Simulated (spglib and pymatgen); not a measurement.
Space group P-3m1 (No. 164); a = b = 3.738 Å, c = 6.522 Å, α = β = 90.00°, γ = 120.00°

| atom | site | symmetry | x | y | z |
|---|---|---|---|---|---|
| Er | 2d | 3m. | 0.3333 | 0.6667 | 0.2836 |
| S | 1a | -3m. | 0.0000 | 0.0000 | 0.0000 |
| O | 2d | 3m. | 0.6667 | 0.3333 | 0.3708 |

In the conventional cell, repeated periodically, the O atom at (0.6667, 0.3333, 0.3708) of the first cell is removed; no atom relaxes.

Q: Give the symmetry of the changed crystal and its independent sites.

A: Trigonal, point group 3m (order 6, from 12), Pearson symbol hP4. (No energy is implied.) Sites in one of the equivalent settings:

Space group P3m1 (No. 156); a = b = 3.7380 Å, c = 6.5220 Å, α = β = 90.00°, γ = 120.00°

```csv
atom,site,symmetry,x,y,z
Er,1c,3m.,0.6667,0.3333,0.7164
Er,1b,3m.,0.3333,0.6667,0.2836
S,1a,3m.,0.0000,0.0000,0.0000
O,1b,3m.,0.3333,0.6667,0.6292
```

Structure: Materials Project mp-12671, relaxed with DFT. Worked out with spglib and pymatgen to 0.01 Å.
